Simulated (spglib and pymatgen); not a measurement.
# TaS2: a form to analyse

An unreduced description of a crystal follows.

```yaml
crystal:
  lattice:
    - [-5.41724, 1.50074, 10.09277]
    - [2.34718, 2.03675, 1.23389]
    - [8.07653, -1.72388, -21.57891]
  atoms:
    - { symbol: S, position: [0.18350, 0.43040, 0.51405] }
    - { symbol: S, position: [0.18350, 0.56610, 0.64975] }
    - { symbol: Ta, position: [0.85022, 0.16489, 0.91526] }
```

Task: What is the symmetry of this crystal? Give space group, standard cell and sites.

Result: Orthorhombic, point group mm2, Pearson symbol oF12; the primitive cell holds 3 atoms. Sites, in one of the equivalent choices of origin:

Space group Fmm2 (No. 42); a = 3.3435 Å, b = 22.8620 Å, c = 5.7915 Å, α = β = γ = 90.00°

```csv
atom,site,symmetry,x,y,z
Ta,4a,mm2,0.0000,0.0000,0.9244
S,8c,m..,0.0000,0.0678,0.2578
```

Coordinates from mp-1411 of the Materials Project (computed, not measured). Worked out with spglib and pymatgen to 0.01 Å.
